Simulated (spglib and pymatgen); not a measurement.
Space group P2₁ (No. 4); a = 7.2584 Å, b = 7.3154 Å, c = 8.1732 Å, α = 90.00°, β = 96.05°, γ = 90.00°

```tsv
atom	site	symmetry	x	y	z
Sr	2a	1	0.6260	0.0290	0.0698
Cu	2a	1	0.1360	0.0333	0.9026
Cu	2a	1	0.1973	0.5143	0.4103
Se	2a	1	0.3712	0.1796	0.6167
Se	2a	1	0.1466	0.8857	0.2146
Cl	2a	1	0.3759	0.2785	0.2149
Cl	2a	1	0.0546	0.8156	0.6261
O	2a	1	0.0633	0.6603	0.2319
O	2a	1	0.3567	0.1504	0.8294
O	2a	1	0.2929	0.8647	0.0536
O	2a	1	0.6069	0.2025	0.6149
O	2a	1	0.3115	0.4111	0.6162
O	2a	1	0.0312	0.4686	0.9264
```

**Question.** Expand the sites to the full conventional cell.

**Answer.** 26 atoms, in fractional coordinates:

| atom | x | y | z |
|---|---|---|---|
| Sr | 0.3740 | 0.5290 | 0.9302 |
| Sr | 0.6260 | 0.0290 | 0.0698 |
| Cu | 0.1360 | 0.0333 | 0.9026 |
| Cu | 0.8640 | 0.5333 | 0.0974 |
| Cu | 0.1973 | 0.5143 | 0.4103 |
| Cu | 0.8027 | 0.0143 | 0.5897 |
| Se | 0.3712 | 0.1796 | 0.6167 |
| Se | 0.6288 | 0.6796 | 0.3833 |
| Se | 0.1466 | 0.8857 | 0.2146 |
| Se | 0.8534 | 0.3857 | 0.7854 |
| Cl | 0.3759 | 0.2785 | 0.2149 |
| Cl | 0.6241 | 0.7785 | 0.7851 |
| Cl | 0.0546 | 0.8156 | 0.6261 |
| Cl | 0.9454 | 0.3156 | 0.3739 |
| O | 0.0633 | 0.6603 | 0.2319 |
| O | 0.9367 | 0.1603 | 0.7681 |
| O | 0.3567 | 0.1504 | 0.8294 |
| O | 0.6433 | 0.6504 | 0.1706 |
| O | 0.2929 | 0.8647 | 0.0536 |
| O | 0.7071 | 0.3647 | 0.9464 |
| O | 0.3931 | 0.7025 | 0.3851 |
| O | 0.6069 | 0.2025 | 0.6149 |
| O | 0.3115 | 0.4111 | 0.6162 |
| O | 0.6885 | 0.9111 | 0.3838 |
| O | 0.0312 | 0.4686 | 0.9264 |
| O | 0.9688 | 0.9686 | 0.0736 |

Coordinates from mp-1193551 of the Materials Project (computed, not measured). By spglib and pymatgen, symprec 0.01 Å.
